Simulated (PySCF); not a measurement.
Gas-phase reaction: 3 HBr + SiBr2 = SiH3Br + 2 Br2

Method: PySCF energies plus ideal-gas RRHO corrections (1 bar). Table values come from the NASA 1993 polynomials. † marks an energy on the PBE0/def2-TZVP geometry and frequencies; other levels use their own. CCSD(T) freezes the core. All species are closed-shell singlets. B3LYP is the form with VWN-RPA correlation. Br: all electrons, no relativistic terms. CCSD(T) isn't extrapolated to the basis-set limit; its ΔH°(298 K) is 180.0 kJ in def2-SVP and 160.5 kJ in def2-TZVPP. The harmonic model lacks anharmonicity and excited electronic states, which grow with temperature; levels with a mode under 35 cm⁻¹ are left out. The table's entry may be an old estimate for SiBr2, SiH3Br (not checked at source).

```tsv
level	ΔH°(298 K), kJ	minus table	ΔG°(1200 K), kJ
table	145.2	-	324.8
B3LYP/def2-TZVP†	138.5	-6.7	318.8
CCSD(T)/def2-SVP†	180.0	34.8	360.3
CCSD(T)/def2-TZVPP†	160.5	15.3	340.8
PBE/def2-SVP	150.2	5.0	328.2
PBE/def2-TZVP†	138.4	-6.8	318.7
PBE0/def2-QZVP†	135.4	-9.8	315.7
r2SCAN/def2-TZVP†	138.5	-6.7	318.8
ωB97M-V/def2-TZVP†	147.7	2.5	328.0
```
